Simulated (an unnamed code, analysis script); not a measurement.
# MnBr2: moments against volume

Aim: follow the moments and energy of MnBr2 as the cell is scaled, from three starts.

Calculated with the unnamed code; PBE with U = 5.2 eV on Mn d, PAW set soft_2.

Report form: the programs' logs are mostly left out.

The database entry behind the starting cell has ideal inner coordinates that were not refined, so it need not match the best structure at ambient conditions.

## 1. The starting structure

Symmetry: P-3m1, No. 164, trigonal system. Conventional cell: a = 3.820 Å, b = 3.820 Å, c = 6.190 Å, α = 90.00°, β = 90.00°, γ = 120.00°. Nearest to Mn lie 6 Br at 2.69 Å. Br has 3 Mn at 2.69 Å nearest. Farther neighbours and most contacts between anions are not listed.

## 2. The collinear state

A collinear run comes first: it shows whether moments survive, and how large they are.

The input, input.yaml:

```yaml
crystal:
  lattice:
    - [3.82, 0.0, 0.0]
    - [-1.91, 3.3082170425, 0.0]
    - [0.0, 0.0, 6.19]
  atoms:
    - { symbol: Mn, position: [0.0, 0.0, 0.0], spin: 4.5 }
    - { symbol: Br, position: [0.3333333333, 0.6666666667, 0.25] }
    - { symbol: Br, position: [0.6666666667, 0.3333333333, 0.75] }
magnetization:
  spin_polarized: true
kpoints:
  mp_grid: { grid: [5, 5, 3] }
hamiltonian:
  xc: pbe
  hubbard: { sites: [{ species: Mn, l: d, u_eff: 5.2 }] }
scf:
  occupations: { method: fermi_dirac, width: 0.02 }
  max_iter: 120
  convergence: { dr2_threshold: 1.0e-08 }
```

Started as:

```console
dft run input.yaml --threads 1 --pin off --max-ram 2048MiB --backend cpu --events-out ev --progress --plain --runs-dir out
```

Run time: 1.3 s. Hardware: 1 thread of AMD EPYC 9R45, shared host; peak memory 0.39 GiB.

Spin moment in the atom's sphere by atom:

| atom | spin moment in the atom's sphere (μB) |
| --- | --- |
| Mn1 | 4.58 |
| Br2 | 0.04 |
| Br3 | 0.04 |

Tables count atoms from 1; parts of the log count from 0.

The run ends ferromagnetic, with a net moment of 5 μB a cell. With one Mn atom carrying the moment, parallel order of its images is forced by the cell, not found.

The cell's volume is scaled by the factor named; fractional positions stay, and energies count from the lowest run.

## 3. Factor 0.8, typed moments

Three starts at each size show whether high-spin, low-spin and non-magnetic states coexist. One mesh, built for the smallest cell, and one cutoff serve all sizes, so that energies can be subtracted.

input.yaml, the sections that differ from step 2:

```yaml
crystal:
  lattice:
    - [3.54617387, 0.0, 0.0]
    - [-1.77308693, 3.07107666, 0.0]
    - [0.0, 0.0, 5.74628698]
  atoms:
    - { symbol: Mn, position: [0.0, 0.0, 0.0], spin: 4.5 }
    - { symbol: Br, position: [0.3333333333, 0.6666666667, 0.25] }
    - { symbol: Br, position: [0.6666666667, 0.3333333333, 0.75] }
kpoints:
  mp_grid: { grid: [6, 6, 3] }
basis:
  ecutwfc: 420.0
output:
  stress: true
# magnetization, hamiltonian, scf: as in step 2
```

Run time: 1.6 s. Hardware: 1 thread; peak memory 0.4 GiB.

It ends ferromagnetic, with 4.39 μB on the largest site.

## 4. Factor 0.8, starting moments cut to 30 %

A self-consistent run from these starting moments shows which magnetic state they lead to.

Changes to input.yaml since step 3:

```diff
@@ -6,3 +6,3 @@
   atoms:
-    - { symbol: Mn, position: [0.0, 0.0, 0.0], spin: 4.5 }
+    - { symbol: Mn, position: [0.0, 0.0, 0.0], spin: 1.35 }
     - { symbol: Br, position: [0.3333333333, 0.6666666667, 0.25] }
```

It took 1.8 s on 1 thread; peak memory 0.41 GiB.

It ends ferromagnetic, with 4.39 μB on the largest site.

## 5. Factor 0.9, typed moments

input.yaml, the sections that differ from step 4:

```yaml
crystal:
  lattice:
    - [3.68816945, 0.0, 0.0]
    - [-1.84408472, 3.19404844, 0.0]
    - [0.0, 0.0, 5.97637929]
  atoms:
    - { symbol: Mn, position: [0.0, 0.0, 0.0], spin: 4.5 }
    - { symbol: Br, position: [0.3333333333, 0.6666666667, 0.25] }
    - { symbol: Br, position: [0.6666666667, 0.3333333333, 0.75] }
# magnetization, kpoints, hamiltonian, scf, basis, output: as in step 4
```

The job ended after 1.7 s (1 thread; peak memory 0.39 GiB).

It ends ferromagnetic, with 4.50 μB on the largest site.

For the largest spin moment in the atom's sphere, step 3 gave 4.39 μB; this run, with scale 0.9, gives 4.50 μB (+3 %).

## 6. Factor 1, typed moments

Changes to input.yaml since step 5:

```diff
@@ -2,5 +2,5 @@
   lattice:
-    - [3.68816945, 0.0, 0.0]
-    - [-1.84408472, 3.19404844, 0.0]
-    - [0.0, 0.0, 5.97637929]
+    - [3.82, 0.0, 0.0]
+    - [-1.91, 3.30821704, 0.0]
+    - [0.0, 0.0, 6.19]
   atoms:
```

Run time: 1.9 s. Hardware: 1 thread; peak memory 0.43 GiB.

It ends ferromagnetic, with 4.58 μB on the largest site.

Between step 3 and this run (scale 1) the value for the largest spin moment in the atom's sphere moves from 4.39 μB to 4.58 μB (+5 %).

## 7. Factor 1.1, typed moments

Changes to input.yaml since step 6:

```diff
@@ -2,5 +2,5 @@
   lattice:
-    - [3.82, 0.0, 0.0]
-    - [-1.91, 3.30821704, 0.0]
-    - [0.0, 0.0, 6.19]
+    - [3.94331004, 0.0, 0.0]
+    - [-1.97165502, 3.41500667, 0.0]
+    - [0.0, 0.0, 6.38981391]
   atoms:
```

Elapsed: 1.9 s, on 1 thread; peak memory 0.44 GiB.

It ends ferromagnetic, with 4.65 μB on the largest site.

For the largest spin moment in the atom's sphere, step 3 gave 4.39 μB; this run, with scale 1.1, gives 4.65 μB (+6 %).

## 8. Factor 1.16, no spin

input.yaml, the sections that differ from step 7:

```yaml
crystal:
  lattice:
    - [4.01374113, 0.0, 0.0]
    - [-2.00687057, 3.47600179, 0.0]
    - [0.0, 0.0, 6.50394179]
  atoms:
    - { symbol: Mn, position: [0.0, 0.0, 0.0] }
    - { symbol: Br, position: [0.3333333333, 0.6666666667, 0.25] }
    - { symbol: Br, position: [0.6666666667, 0.3333333333, 0.75] }
# kpoints, hamiltonian, scf, basis, output: as in step 7
# magnetization: removed
```

Elapsed: 2.3 s, on 1 thread; peak memory 0.39 GiB.

This is the reference without moments at this size.

18 more runs differ from these in the same keys alone and are tabled below.

## 9. A run with settings changed

A test of how the program answers to a changed input.

input.yaml, the sections that differ from step 8:

```yaml
crystal:
  lattice:
    - [3.54617387, 0.0, 0.0]
    - [-1.77308693, 3.07107666, 0.0]
    - [0.0, 0.0, 5.74628698]
  atoms:
    - { symbol: Mn, position: [0.0, 0.0, 0.0], spin: 4.5 }
    - { symbol: Br, position: [0.3333333333, 0.6666666667, 0.25] }
    - { symbol: Br, position: [0.6666666667, 0.3333333333, 0.75] }
magnetization:
  spin_polarized: true
hamiltonian:
  xc: pbe96
  hubbard: { sites: [{ species: Mn, l: d, u_eff: 5.2 }] }
# kpoints, scf, basis, output: as in step 8
```

Elapsed: 0.02 s, on 1 thread; peak memory 0.03 GiB.

The run ended with an error.

The program's message: “Error: YAML parse error: error: line 15 column 7: hamiltonian.xc: unknown variant `pbe96`, expected one of `lda`, `lda-pw`, `pw92`, `pbe`, `pbesol`, `rpbe`, `revpbe`, `blyp`, `pbe0`, `revpbe0`, `b3lyp …”

The change that led to it: hamiltonian.xc = "pbe96".

## 10. All sizes

| factor | E typed (meV/atom) | E small | E no spin | largest moment, typed (μB) | small | state, typed | state, small |
| --- | --- | --- | --- | --- | --- | --- | --- |
| 0.8 | 381.2 | 381.2 | 1669.9 | 4.39 | 4.39 | ferromagnetic | ferromagnetic |
| 0.85 | 229.6 | 229.6 | 1636.7 | 4.45 | 4.45 | ferromagnetic | ferromagnetic |
| 0.9 | 125.8 | 125.8 | 1632.2 | 4.50 | 4.50 | ferromagnetic | ferromagnetic |
| 0.95 | 58.4 | 58.4 | 1648.7 | 4.54 | 4.54 | ferromagnetic | ferromagnetic |
| 1 | 18.9 | 18.9 | 1680.5 | 4.58 | 4.58 | ferromagnetic | ferromagnetic |
| 1.05 | 1.1 | 1.1 | 1723.5 | 4.62 | 4.62 | ferromagnetic | ferromagnetic |
| 1.1 | 0.0 | 0.0 | 1774.5 | 4.65 | 4.65 | ferromagnetic | ferromagnetic |
| 1.16 | 15.5 | 15.5 | 1842.9 | 4.69 | 4.69 | ferromagnetic | ferromagnetic |

## 11. Results

```json
{
  "lowest run": "factor 1.1, typed moments",
  "largest moment, typed start": "4.39 μB at 0.8 to 4.69 μB at 1.16",
  "gain by magnetism": "1288.8 to 1827.4 meV/atom"
}
```

From a factor of 0.8 to 1.16 the largest moment goes from 4.4 to 4.69 μB. Site moments are taken in spheres that grow with the cell, while the cell's net moment stays at 5 μB. Both magnetic starts, which share one pattern of signs, end on one state at every size; other orders were not tried. Without spin the lowest energy lies at 0.9, under the magnetic state's 1.1: moments expand the cell. The cell's shape and the atoms were not relaxed. The 24 scaled-cell runs took 46 s of wall time, added up. Under a U each run can settle in its own orbital filling.

[Logs and program files are shortened in this print: banners, set-up blocks, solver, clock and traceback lines can be left out without a mark of their own.]

[Logs are printed without paths, hosts, clocks, repeated set-up lines and the standing remarks that a program may print on its own settings, such as how far it seeks lower states.]

[Hosts, paths, dates, database ids (printed as entryN), source tags and the programs' standing remarks are cut or masked in the printed files.]

[Where the input sets lower_state_search to off, the program did not look for lower states, so one may exist.]
